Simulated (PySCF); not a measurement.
Gas-phase reaction: GeH2 + 3 HCl → GeHCl3 + 2 H2

Energies from PySCF (xtb for GFN2), thermal terms from the rigid-rotor harmonic-oscillator model, ideal gas at 1 bar. † marks an energy on the PBE0/def2-TZVP geometry and frequencies; other levels use their own. CCSD(T) freezes the core. 6-31G* has spherical d functions here. All species are closed-shell singlets. Ge: all electrons, no relativistic terms. GeH2: computed as isolated molecules; such fragments, hydroxides, amides, oligomers or adducts are transient or little studied in the gas. CCSD(T) isn't extrapolated to the basis-set limit.

HF/6-31G* gives ΔH°(298 K) = -320 kJ.

Problem. What do PBE0/def2-TZVP, CCSD(T)/def2-TZVPP†, GFN2-xTB give?

Solution. PBE0/def2-TZVP: -344 kJ; CCSD(T)/def2-TZVPP†: -337 kJ; GFN2-xTB: -314 kJ. For scale, ΔH°(298 K) is -320 kJ at this level, -343 kJ at ωB97M-V/def2-TZVP†, and runs from -382 to -303 kJ over the 20 levels computed († marks an energy on the PBE0/def2-TZVP geometry).
